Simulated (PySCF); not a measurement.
Gas-phase reaction: 3 SiF3 + FO → SiOF2 + 2 SiF4

Computed with PySCF and rigid-rotor harmonic-oscillator thermochemistry at 1 bar. † marks an energy on the PBE0/def2-TZVP geometry and frequencies; other levels use their own. MP2 freezes the core. 6-31G* has spherical d functions here. Open shells (unrestricted): SiF3 (multiplicity 2), FO (multiplicity 2); the rest are closed-shell singlets. Spin-orbit splitting is ignored; it lowers the true energy and changes the entropy of FO. SiOF2: computed as isolated molecules; such fragments, hydroxides, amides, oligomers or adducts are transient or little studied in the gas. MP2 isn't extrapolated to the basis-set limit.

LDA/def2-TZVP† gives ΔH°(298 K) = -1229 kJ.

Task: What do MP2/def2-TZVPP†, HF/6-31G*, ωB97M-V/def2-TZVP† give?

Result: MP2/def2-TZVPP†: -1286 kJ; HF/6-31G*: -1039 kJ; ωB97M-V/def2-TZVP†: -1228 kJ. For scale, ΔH°(298 K) is -1229 kJ at this level, -1228 kJ at ωB97M-V/def2-TZVP†, and runs from -1450 to -1039 kJ over the 20 levels computed.
